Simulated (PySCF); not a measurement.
Gas-phase reaction: SiH₄ + SiCl₂ = 2 SiH₂Cl

Method: PySCF energies (xtb for GFN2) plus ideal-gas RRHO corrections (1 bar). † marks an energy on the PBE0/def2-TZVP geometry and frequencies; other levels use their own. CCSD(T) freezes the core. 6-31G* has spherical d functions here. Open shells (unrestricted): SiH₂Cl (multiplicity 2); the rest are closed-shell singlets. GFN2 has no spin-polarisation term. B3LYP is the form with VWN-RPA correlation. SiH₂Cl: computed as isolated molecules; such fragments, hydroxides, amides, oligomers or adducts are transient or little studied in the gas. CCSD(T) isn't extrapolated to the basis-set limit; its ΔH°(298 K) is 187.3 kJ in def2-SVP and 187.9 kJ in def2-TZVPP. The harmonic model lacks anharmonicity and excited electronic states, which grow with temperature; levels with a mode under 35 cm⁻¹ are left out.

ΔH° and ΔS° at 298 K: B3LYP/def2-TZVP† 184 kJ, 38 J/K; CCSD(T)/def2-SVP† 187 kJ, 38 J/K; GFN2-xTB 193 kJ, 39 J/K; HF/6-31G* 110 kJ, 38 J/K; HF/def2-TZVP† 106 kJ, 38 J/K; M06-2X/def2-TZVP† 178 kJ, 38 J/K.

**Question.** With the heat capacities included, give log10 K (1 bar) at 600, 800, 1200, 1600, 2500 K from B3LYP/def2-TZVP†, CCSD(T)/def2-SVP†, GFN2-xTB, HF/6-31G*, HF/def2-TZVP†, M06-2X/def2-TZVP†.

**Answer.** 
```tsv
T (K)	B3LYP/def2-TZVP†	CCSD(T)/def2-SVP†	GFN2-xTB	HF/6-31G*	HF/def2-TZVP†	M06-2X/def2-TZVP†
600	-14.0	-14.3	-14.7	-7.6	-7.2	-13.5
800	-10.0	-10.2	-10.5	-5.2	-4.9	-9.6
1200	-6.0	-6.1	-6.3	-2.7	-2.6	-5.7
1600	-3.9	-4.1	-4.2	-1.5	-1.4	-3.8
2500	-1.8	-1.8	-1.9	-0.2	-0.1	-1.7
```
